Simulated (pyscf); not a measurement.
A first-order saddle from PySCF, ωB97X-D3(BJ)/def2-SVP:

```
C
H 1 1.0989
H 1 1.0989 2 109.79
C 1 1.5065 2 114.51 3 130.46
H 4 1.0960 1 118.30 2 -139.32
H 4 1.0961 5 116.68 1 -150.86
H 4 1.5152 5 105.15 6 -116.17
S 7 1.5258 4 106.96 5 -118.08
```
Charge 0, spin multiplicity 2.

Surface: doublet, charge 0. Lowest wavenumbers (cm⁻¹): 1766i, 256, 560, 720, 789.

Task: What reaction is this the transition state of?

Result: H₃C–CH₂–S• (SMILES CC[S]) ⇌ •H₂C–CH₂–SH (SMILES [CH2]CS), a hydrogen shift read from left to right: C–H broken and H–S formed. At CCSD(T)/def2-TZVPP + ΔMP2(QZVPP) it lies +35.9 kcal/mol from the left side and +19.8 kcal/mol from the right (each side as separated species at their lowest minima found). One saddle was located; it need not be the lowest between these sides. The CCSD(T) − MP2 part came from the unnamed code, without density fitting, on the same reference.
